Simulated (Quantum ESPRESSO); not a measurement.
# Quantum ESPRESSO run on Na2S (Fm-3m, 3 atoms in the cell): self-consistent single point

Method: PBE, PseudoDojo standard norm-conserving (PBE) pseudopotentials (plane waves; Quantum ESPRESSO).

The input file:

```fortran
&CONTROL
  calculation = 'scf'
  prefix = 'scf'
  outdir = './tmp'
  pseudo_dir = './'
  tprnfor = .true.
  tstress = .true.
/
&SYSTEM
  ibrav = 0
  nat = 3
  ntyp = 2
  ecutwfc = 90
  occupations = 'fixed'
  nbnd = 16
/
&ELECTRONS
  conv_thr = 1.0d-10
/
ATOMIC_SPECIES
Na    22.9898  Na.upf
S     32.0600  S.upf
ATOMIC_POSITIONS {crystal}
Na    0.2500000000    0.2500000000    0.2500000000
Na    0.7500000000    0.7500000000    0.7500000000
S     0.0000000000    0.0000000000    0.0000000000
K_POINTS {automatic}
7 7 7  0 0 0
CELL_PARAMETERS {angstrom}
   0.0000000000     3.2540290000     3.2540290000
   3.2540290000     0.0000000000     3.2540290000
   3.2540290000     3.2540290000     0.0000000000
```

Output, abridged:

```
     Message from routine setup:
     using ibrav=0 with symmetry is DISCOURAGED, use correct ibrav instead
     G-vector sticks info
     --------------------
     sticks:   dense  smooth     PW     G-vecs:    dense   smooth      PW
     Sum        1891    1891    535                53881    53881    8099

     bravais-lattice index     =            0
     lattice parameter (alat)  =       8.6963  a.u.
     unit-cell volume          =     465.0406 (a.u.)^3
     number of atoms/cell      =            3
     number of atomic types    =            2
     number of electrons       =        24.00
     number of Kohn-Sham states=           16
     kinetic-energy cutoff     =      90.0000  Ry
     charge density cutoff     =     360.0000  Ry
     scf convergence threshold =      1.0E-10
     mixing beta               =       0.7000
     number of iterations used =            8  plain     mixing
     Exchange-correlation= PBE
                           (   1   4   3   4   0   0   0)

     crystal axes: (cart. coord. in units of alat)
               a(1) = (   0.000000   0.707107   0.707107 )
               a(2) = (   0.707107   0.000000   0.707107 )
               a(3) = (   0.707107   0.707107   0.000000 )

     reciprocal axes: (cart. coord. in units 2 pi/alat)
               b(1) = ( -0.707107  0.707107  0.707107 )
               b(2) = (  0.707107 -0.707107  0.707107 )
               b(3) = (  0.707107  0.707107 -0.707107 )

     ./Na.upf
     Pseudo is Norm-conserving, Zval =  9.0
     Using radial grid of 1992 points,  4 beta functions with:

     ./S.upf
     Pseudo is Norm-conserving + core correction, Zval =  6.0
     Using radial grid of 1148 points,  6 beta functions with:

     atomic species   valence    mass     pseudopotential
     Na                9.00    22.98980     Na( 1.00)
     S                 6.00    32.06000     S ( 1.00)

     48 Sym. Ops., with inversion, found

   Cartesian axes

     site n.     atom                  positions (alat units)
         1        Na     tau(   1) = (   0.3535534   0.3535534   0.3535534  )
         2        Na     tau(   2) = (   1.0606602   1.0606602   1.0606602  )
         3        S      tau(   3) = (   0.0000000   0.0000000   0.0000000  )

     number of k points=    20
                       cart. coord. in units 2pi/alat
        k(    1) = (   0.0000000   0.0000000   0.0000000), wk =   0.0058309
        k(    2) = (   0.1010153   0.1010153  -0.1010153), wk =   0.0466472
        k(    3) = (   0.2020305   0.2020305  -0.2020305), wk =   0.0466472
   [... 17 lines left out ...]

     Dense  grid:    53881 G-vectors     FFT dimensions: (  54,  54,  54)

     Initial potential from superposition of free atoms

     starting charge      23.9874, renormalised to      24.0000

     Self-consistent Calculation

     iteration #  1     ecut=    90.00 Ry     beta= 0.70
     Davidson diagonalization with overlap
     ethr =  1.00E-02,  avg # of iterations =  4.9

     Threshold (ethr) on eigenvalues was too large:
     Diagonalizing with lowered threshold

     Davidson diagonalization with overlap
     ethr =  8.61E-04,  avg # of iterations =  1.0

     total energy              =    -205.02782768 Ry
     estimated scf accuracy    <       0.20430726 Ry

     iteration #  2     ecut=    90.00 Ry     beta= 0.70
     Davidson diagonalization with overlap
     ethr =  8.51E-04,  avg # of iterations =  2.0

     total energy              =    -205.08244934 Ry
     estimated scf accuracy    <       0.09531995 Ry

     iteration #  3     ecut=    90.00 Ry     beta= 0.70
     Davidson diagonalization with overlap
     ethr =  3.97E-04,  avg # of iterations =  2.0

     total energy              =    -205.10124063 Ry
     estimated scf accuracy    <       0.00106649 Ry

   [... 5 blocks of this kind left out ...]

     iteration #  9     ecut=    90.00 Ry     beta= 0.70
     Davidson diagonalization with overlap
     ethr =  3.24E-11,  avg # of iterations =  2.0

     total energy              =    -205.10134405 Ry
     estimated scf accuracy    <          4.9E-10 Ry

     iteration # 10     ecut=    90.00 Ry     beta= 0.70
     Davidson diagonalization with overlap
     ethr =  2.05E-12,  avg # of iterations =  2.1

     End of self-consistent calculation

          k = 0.0000 0.0000 0.0000 (  6735 PWs)   bands (ev):

   -48.2109 -48.1984 -20.1744 -20.1744 -20.1744 -20.1185 -20.1185 -20.1185
    -8.0911   2.0703   2.0703   2.0703   4.6046   9.8493   9.8493   9.8493

          k = 0.1010 0.1010-0.1010 (  6681 PWs)   bands (ev):

   -48.2103 -48.1990 -20.1727 -20.1719 -20.1719 -20.1227 -20.1214 -20.1214
    -8.0454   1.6044   2.0439   2.0439   5.2052   9.5715   9.9537   9.9537

   [... 18 blocks of this kind left out ...]

     highest occupied, lowest unoccupied level (ev):     2.0703    4.6046

!    total energy              =    -205.10134405 Ry
     estimated scf accuracy    <          6.1E-11 Ry

     The total energy is the sum of the following terms:
     one-electron contribution =    -147.29011830 Ry
     hartree contribution      =      78.38898422 Ry
     xc contribution           =     -33.94684703 Ry
     ewald contribution        =    -102.25336294 Ry

     convergence has been achieved in  10 iterations

     Forces acting on atoms (cartesian axes, Ry/au):

     atom    1 type  1   force =     0.00000000    0.00000000    0.00000000
   [... zero for the other atoms too ...]

     Total force =     0.000000     Total SCF correction =     0.000000

          total   stress  (Ry/bohr**3)                   (kbar)     P=        8.52
   0.00005793   0.00000000   0.00000000            8.52        0.00        0.00
   0.00000000   0.00005793   0.00000000            0.00        8.52        0.00
   0.00000000   0.00000000   0.00005793            0.00        0.00        8.52

   JOB DONE.
```

The run converged in 10 iterations.

The starting cell comes from a database of computed structures (which also holds hypothetical and non-ambient phases and stackings), without a prior relaxation at this level. Its lattice was rescaled by a random factor within 2.5 % of one.

Cost on one core of a shared machine: roughly 30 s.
